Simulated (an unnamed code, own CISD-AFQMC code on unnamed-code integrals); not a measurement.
H4AlSi, SMILES `[AlH-][SiH3]` (lower singlet) (charge -1, multiplicity 1). This singlet lies 0.61 eV below the relaxed triplet at the level frozen-core CCSD(T)/aug-cc-pVTZ // B3LYP-D3(BJ)/def2-TZVPD (unnamed code).

Cartesian coordinates (Å):
SMILES: [AlH-][SiH3]
```xyz
6

Al     1.9106    -0.6375    -0.6500
Si    -0.5723    -0.0047    -0.1446
H      2.3295     0.1422     0.7817
H     -0.8750     1.4736    -0.0065
H     -1.1452    -0.5547     1.1457
H     -1.6477    -0.4189    -1.1262
```
Charge -1, spin multiplicity 1.

Frozen-core energies in aug-cc-pVDZ from the unnamed code at a geometry from B3LYP-D3(BJ)/def2-TZVPD; the HF reference has <S^2> = 0.00 (restricted, and unstable towards unrestricted orbitals) and the T1 diagnostic is 0.018.

```tsv
level	energy (Ha)
HF	-533.14330
MP2	-533.33426
CCSD	-533.38288
```

Problem. Estimate the energies of CCSD(T), CCSDT, phaseless AFQMC, CISD trial (own CISD-AFQMC code on the unnamed code integrals; ±0.28 mHa) and CCSDT(Q), and give each level's difference from CCSDT(Q).

Solution. 
```json
[
 {"level": "MP2", "energy (Ha)": "-533.33426", "difference from CCSDT(Q) (mHa)": "58.02"},
 {"level": "CCSD", "energy (Ha)": "-533.38288", "difference from CCSDT(Q) (mHa)": "9.41"},
 {"level": "CCSD(T)", "energy (Ha)": "-533.39039", "difference from CCSDT(Q) (mHa)": "1.89"},
 {"level": "CCSDT", "energy (Ha)": "-533.39188", "difference from CCSDT(Q) (mHa)": "0.40"},
 {"level": "phaseless AFQMC, CISD trial (own CISD-AFQMC code on the unnamed code integrals; ±0.28 mHa)", "energy (Ha)": "-533.39199", "difference from CCSDT(Q) (mHa)": "0.30"},
 {"level": "CCSDT(Q)", "energy (Ha)": "-533.39229", "difference from CCSDT(Q) (mHa)": "0.00"}
]
```
